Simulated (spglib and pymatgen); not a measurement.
```cif
data_Ge4Ni4Ta4
_chemical_formula_sum 'Ta4 Ni4 Ge4'
_space_group_name_H-M_alt 'Pnma'
_space_group_IT_number 62
_space_group_name_Hall '-P 2ac 2n'
_cell_length_a 6.26086
_cell_length_b 3.75180
_cell_length_c 7.15152
_cell_angle_alpha 90.000
_cell_angle_beta 90.000
_cell_angle_gamma 90.000
loop_
_atom_site_label
_atom_site_type_symbol
_atom_site_symmetry_multiplicity
_atom_site_Wyckoff_symbol
_atom_site_fract_x
_atom_site_fract_y
_atom_site_fract_z
_atom_site_occupancy
Ta1 Ta 4 c 0.01444 0.25000 0.17686 1
Ni1 Ni 4 c 0.16364 0.25000 0.57406 1
Ge1 Ge 4 c 0.21453 0.75000 0.38702 1
```

Task: Which lines does a powder of this crystal give with Ag Kα radiation (λ = 0.560885 Å)?

Result: Simulated powder pattern, Ag Kα, λ = 0.560885 Å (kinematic, ideal powder, no thermal factors, no anomalous dispersion; the 30 strongest lines at most, above 1 %, up to 2θ = 30°):

```tsv
2θ (°)	d (Å)	I/Imax (%)	hkl
6.83	4.711	7.6	(101)
9.00	3.576	5.4	(002)
9.68	3.322	18	(011)
10.28	3.130	7.1	(200)
13.47	2.392	84	(112)
13.68	2.355	21	(202)
14.14	2.278	100	(211)
14.46	2.228	30	(103)
16.02	2.012	20	(013)
16.09	2.003	22	(301)
16.84	1.916	5.5	(113)
17.20	1.876	32	(020)
17.90	1.802	5.6	(302)
20.58	1.570	14	(303)+(221)
20.64	1.565	6.3	(400)
20.67	1.563	15	(114)
22.04	1.467	12	(222)
22.54	1.435	18	(123)
22.85	1.416	11	(411)
23.21	1.394	8.0	(105)
23.64	1.369	14	(321)
25.38	1.277	24	(314)
26.38	1.229	5.7	(215)
26.94	1.204	12	(323)
26.99	1.202	5.7	(420)
27.98	1.160	10	(132)
28.32	1.146	13	(231)
28.81	1.127	12	(512)
29.03	1.119	7.9	(125)
29.16	1.114	6.4	(206)
```

The structure is the DFT-relaxed one (GGA, GGA+U or r2SCAN) of Materials Project entry mp-22636. Analysis: spglib and pymatgen, 0.01 Å.
